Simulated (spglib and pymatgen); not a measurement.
```
CELL_PARAMETERS angstrom
     -2.21279     4.50839     8.05297
      2.21279    -4.50839     8.05297
      2.21279     4.50839    -8.05297
ATOMIC_POSITIONS crystal
  Yb 0.25880 0.00000 0.25880
  Yb 0.74120 0.00000 0.74120
  Yb 0.29686 0.79686 0.50000
  Yb 0.70314 0.20314 0.50000
  Ge 0.92015 0.42015 0.50000
  Ge 0.07985 0.57985 0.50000
  Ge 0.42472 0.42472 0.00000
  Ge 0.57528 0.57528 0.00000
  Ge 0.04691 0.19391 0.85300
  Ge 0.95309 0.80609 0.14700
  Ge 0.34091 0.19391 0.14700
  Ge 0.65909 0.80609 0.85300
  Pd 0.10502 0.35206 0.75296
  Pd 0.89498 0.64794 0.24704
  Pd 0.59910 0.35206 0.24704
  Pd 0.40090 0.64794 0.75296
```

Question: Give the reciprocal lattice vectors (with 2π) and the volume of the Brillouin zone.

Answer: rows in 1/Å:
```
0.0000  0.6968  0.3901
1.4197  0.0000  0.3901
1.4197  0.6968  0.0000
```

Zone volume 0.7719 Å⁻³.

Question: How many irreducible k-points remain of a Γ-centred 8×8×8 mesh, with time reversal?

Answer: 95 of 512.

Coordinates from mp-1189703 of the Materials Project (computed, not measured). Worked out with spglib and pymatgen to 0.01 Å.
